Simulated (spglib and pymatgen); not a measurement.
# Zn₃P₆N₁₂Cl structure problem

Given:

```
Zn3P6N12Cl
1.0
    5.85271     3.37906     2.40307
   -5.85271     3.37906     2.40307
    0.00000    -6.75813     2.40307
Zn P N Cl
3 6 12 1
Direct
  0.35735   0.00101   0.00101
  0.00101   0.35735   0.00101
  0.00101   0.00101   0.35735
  0.25263   0.74764   0.49814
  0.49814   0.25263   0.74764
  0.74764   0.49814   0.25263
  0.49814   0.74764   0.25263
  0.74764   0.25263   0.49814
  0.25263   0.49814   0.74764
  0.71736   0.44115   0.44115
  0.44115   0.71736   0.44115
  0.44115   0.44115   0.71736
  0.27549   0.72542   0.72542
  0.72541   0.27549   0.72542
  0.72541   0.72541   0.27549
  0.55348   0.27373   0.99886
  0.99886   0.55348   0.27373
  0.27373   0.99886   0.55348
  0.99886   0.27373   0.55348
  0.27373   0.55348   0.99886
  0.55348   0.99886   0.27373
  0.02571   0.02571   0.02571
```

Reduce this cell to its standard setting and name the space group.

Trigonal, point group 3m, Pearson symbol hR22; the primitive cell holds 22 atoms. Sites, in one of the equivalent choices of origin:

Space group R3m, hexagonal axes (No. 160); a = 11.7054 Å, b = 11.7054 Å, c = 7.2092 Å, α = 90.00°, β = 90.00°, γ = 120.00°

| atom | site | symmetry | x | y | z |
|---|---|---|---|---|---|
| Zn | 9b | .m | 0.2376 | 0.1188 | 0.1198 |
| P | 18c | 1 | 0.0865 | 0.4185 | 0.1661 |
| N | 9b | .m | 0.1841 | 0.0921 | 0.5332 |
| N | 9b | .m | 0.0334 | 0.5167 | 0.2421 |
| N | 18c | 1 | 0.2781 | 0.0016 | 0.2754 |
| Cl | 3a | 3m | 0.0000 | 0.0000 | 0.0257 |

Coordinates from mp-1215763 of the Materials Project (computed, not measured). (spglib and pymatgen; tolerance 0.01 Å.)
